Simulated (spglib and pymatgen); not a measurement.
Space group P-62m (No. 189); a = 7.8366 Å, b = 7.8366 Å, c = 4.0247 Å, α = 90.00°, β = 90.00°, γ = 120.00°

| atom | site | symmetry | x | y | z |
|---|---|---|---|---|---|
| La | 3f | m2m | 0.0000 | 0.5784 | 0.0000 |
| Mg | 3g | m2m | 0.7673 | 0.7673 | 0.5000 |
| Cu | 2d | -6.. | 0.3333 | 0.6667 | 0.5000 |
| Cu | 1a | -62m | 0.0000 | 0.0000 | 0.0000 |

**Question.** List the strongest reflections for neutron radiation (λ = 1.5401 Å).

**Answer.** Simulated powder pattern, neutron, λ = 1.5401 Å (kinematic, ideal powder, no thermal factors, coherent scattering alone; the 30 strongest lines at most, above 1 %, up to 2θ = 90°):

```json
[
 {"2θ (°)": "22.67", "I/Imax (%)": "8.5", "hkl": "(1 1 -2 0)"},
 {"2θ (°)": "26.23", "I/Imax (%)": "8.7", "hkl": "(2 0 -2 0)"},
 {"2θ (°)": "31.84", "I/Imax (%)": "62", "hkl": "(1 1 -2 1)"},
 {"2θ (°)": "34.53", "I/Imax (%)": "100", "hkl": "(2 0 -2 1)"},
 {"2θ (°)": "34.94", "I/Imax (%)": "42", "hkl": "(2 1 -3 0)"},
 {"2θ (°)": "39.80", "I/Imax (%)": "27", "hkl": "(3 0 -3 0)"},
 {"2θ (°)": "41.71", "I/Imax (%)": "33", "hkl": "(2 1 -3 1)"},
 {"2θ (°)": "45.00", "I/Imax (%)": "30", "hkl": "(0002)"},
 {"2θ (°)": "46.29", "I/Imax (%)": "14", "hkl": "(2 2 -4 0)"},
 {"2θ (°)": "48.30", "I/Imax (%)": "13", "hkl": "(3 1 -4 0)"},
 {"2θ (°)": "53.70", "I/Imax (%)": "32", "hkl": "(3 1 -4 1)"},
 {"2θ (°)": "58.20", "I/Imax (%)": "35", "hkl": "(2 1 -3 2)"},
 {"2θ (°)": "61.61", "I/Imax (%)": "26", "hkl": "(3 0 -3 2)"},
 {"2θ (°)": "62.66", "I/Imax (%)": "20", "hkl": "(4 1 -5 0)"},
 {"2θ (°)": "64.05", "I/Imax (%)": "51", "hkl": "(3 2 -5 1)"},
 {"2θ (°)": "66.54", "I/Imax (%)": "15", "hkl": "(2 2 -4 2)"},
 {"2θ (°)": "67.29", "I/Imax (%)": "23", "hkl": "(4 1 -5 1)"},
 {"2θ (°)": "68.14", "I/Imax (%)": "16", "hkl": "(3 1 -4 2)"},
 {"2θ (°)": "69.13", "I/Imax (%)": "11", "hkl": "(5 0 -5 0)"},
 {"2θ (°)": "72.25", "I/Imax (%)": "11", "hkl": "(3 3 -6 0)"},
 {"2θ (°)": "73.56", "I/Imax (%)": "13", "hkl": "(5 0 -5 1)"},
 {"2θ (°)": "74.70", "I/Imax (%)": "15", "hkl": "(1 1 -2 3)"},
 {"2θ (°)": "76.23", "I/Imax (%)": "28", "hkl": "(2 0 -2 3)"},
 {"2θ (°)": "78.12", "I/Imax (%)": "18", "hkl": "(4 2 -6 1)"},
 {"2θ (°)": "80.42", "I/Imax (%)": "29", "hkl": "(4 1 -5 2)"},
 {"2θ (°)": "80.75", "I/Imax (%)": "12", "hkl": "(2 1 -3 3)"},
 {"2θ (°)": "82.61", "I/Imax (%)": "13", "hkl": "(5 1 -6 1)"},
 {"2θ (°)": "86.36", "I/Imax (%)": "18", "hkl": "(5 0 -5 2)"},
 {"2θ (°)": "89.32", "I/Imax (%)": "17", "hkl": "(3 3 -6 2)"},
 {"2θ (°)": "89.64", "I/Imax (%)": "16", "hkl": "(3 1 -4 3)"}
]
```

The structure is the DFT-relaxed one (GGA, GGA+U or r2SCAN) of Materials Project entry mp-1206944. Analysis: spglib and pymatgen, 0.01 Å.
